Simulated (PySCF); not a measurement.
Sn(H)3(NMe2) (C₂H₉NSn), SMILES C[N](C)[SnH3]. Geometry: B3LYP-D3(BJ)/def2-SVP. The structure was generated by enumeration; whether it is a known compound was not checked. The def2 effective core potentials stand for the cores of Sn; spin–orbit coupling is left out.

Q: Give the equilibrium geometry at B3LYP-D3(BJ)/def2-SVP (PySCF confirms it by a frequency run) as bond lengths and angles, and its point group. (An estimate is asked for; the answer gives what the named calculation found.)

A: point group Cs.
Atoms: Sn1 N2 C3 C4 H5 H6 H7 H8 H9 H10 H11 H12 H13. Bonds (Å): Sn1–N2 2.061, Sn1–H5 1.732, Sn1–H6 1.717, Sn1–H7 1.717, N2–C3 1.447, N2–C4 1.447, C3–H8 1.108, C3–H9 1.114, C3–H10 1.102, C4–H11 1.114, C4–H12 1.108, C4–H13 1.102. Bond angles (°): N2–Sn1–H5 112.9, N2–Sn1–H6 105.5, N2–Sn1–H7 105.5, H5–Sn1–H6 110.0, H5–Sn1–H7 110.0, H6–Sn1–H7 112.8, Sn1–N2–C3 118.2, Sn1–N2–C4 118.2, C3–N2–C4 113.2, N2–C3–H8 110.3, N2–C3–H9 114.1, N2–C3–H10 110.9, H8–C3–H9 106.6, H8–C3–H10 107.0, H9–C3–H10 107.6, N2–C4–H11 114.1, N2–C4–H12 110.3, N2–C4–H13 110.9, H11–C4–H12 106.6, H11–C4–H13 107.6, H12–C4–H13 107.0.
Charge 0, spin multiplicity 1.
